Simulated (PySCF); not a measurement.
Gas-phase reaction: 6 SiH₂F = 4 SiH₂ + H₂ + 2 SiHF₃

Method: PySCF energies plus ideal-gas RRHO corrections (1 bar). † marks an energy on the PBE0/def2-TZVP geometry and frequencies; other levels use their own. CCSD(T) freezes the core. 6-31G* has spherical d functions here. Open shells (unrestricted): SiH₂F (multiplicity 2); the rest are closed-shell singlets. SiH₂F: computed as isolated molecules; such fragments, hydroxides, amides, oligomers or adducts are transient or little studied in the gas. CCSD(T) isn't extrapolated to the basis-set limit; its ΔH°(298 K) is -238.2 kJ in def2-SVP and -244.7 kJ in def2-TZVPP. The harmonic model lacks anharmonicity and excited electronic states, which grow with temperature; levels with a mode under 35 cm⁻¹ are left out.

| level | ΔE electronic, kJ | ΔH°(298 K), kJ | ΔS°(298 K), J/K | ΔG°(2500 K), kJ |
|---|---|---|---|---|
| CCSD(T)/def2-SVP† | -217 | -238 | 17 | -304 |
| CCSD(T)/def2-TZVPP† | -224 | -245 | 17 | -311 |
| HF/6-31G* | -64 | -90 | 17 | -165 |
| HF/def2-TZVP† | 2 | -19 | 17 | -85 |
| LDA/def2-TZVP† | -140 | -160 | 17 | -226 |
ΔH° is lowest at CCSD(T)/def2-TZVPP† and highest at HF/def2-TZVP†. No reference value is set beside these.
